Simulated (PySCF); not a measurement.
Ge2H5, SMILES [GeH2][GeH3], multiplicity 2.

The structure is a stationary point at PBE0-D3(BJ)/def2-TZVP. The isomer is the one that the SMILES or the coordinates give; other isomers of the formula were not compared.

Level of theory: TDA-ωB97X/def2-SVPD in PySCF 2.14.0.

Vertical excitations. Isolated molecule, no solvent.

List the lowest excited states. (The exact figures need the calculation; the answer reports its results.)


| state | energy (eV) | λ (nm) | f | main pairs |
|---|---|---|---|---|
| root 1 | 3.53 | 351 | 0.012 | β HOMO→LUMO 97 % |
| root 2 | 4.60 | 270 | 0.002 | β HOMO−1→LUMO 77 %, β HOMO−3→LUMO 20 % |
| root 3 | 4.93 | 251 | 0.030 | α HOMO→LUMO 60 %, α HOMO→LUMO+1 30 % |
| root 4 | 5.25 | 236 | 0.009 | α HOMO→LUMO+2 84 % |
| root 5 | 5.34 | 232 | 0.044 | α HOMO→LUMO+1 51 %, α HOMO→LUMO 23 %, α HOMO→LUMO+5 10 % |
| root 6 | 6.12 | 203 | 0.043 | α HOMO→LUMO+3 39 %, α HOMO→LUMO+5 15 %, α HOMO→LUMO+1 9 %, β HOMO−2→LUMO 30 % |
| root 7 | 6.25 | 198 | 0.105 | α HOMO→LUMO+5 24 %, α HOMO→LUMO+1 6 %, α HOMO→LUMO+3 5 %, β HOMO−2→LUMO 57 % |
| root 8 | 6.32 | 196 | 0.000 | β HOMO−3→LUMO 76 %, β HOMO−1→LUMO 20 % |
| root 9 | 6.46 | 192 | 0.024 | α HOMO→LUMO+3 43 %, α HOMO→LUMO+5 41 %, β HOMO−2→LUMO 6 % |
| root 10 | 6.46 | 192 | 0.039 | α HOMO→LUMO+4 76 % |
Unrestricted roots are not spin-pure.
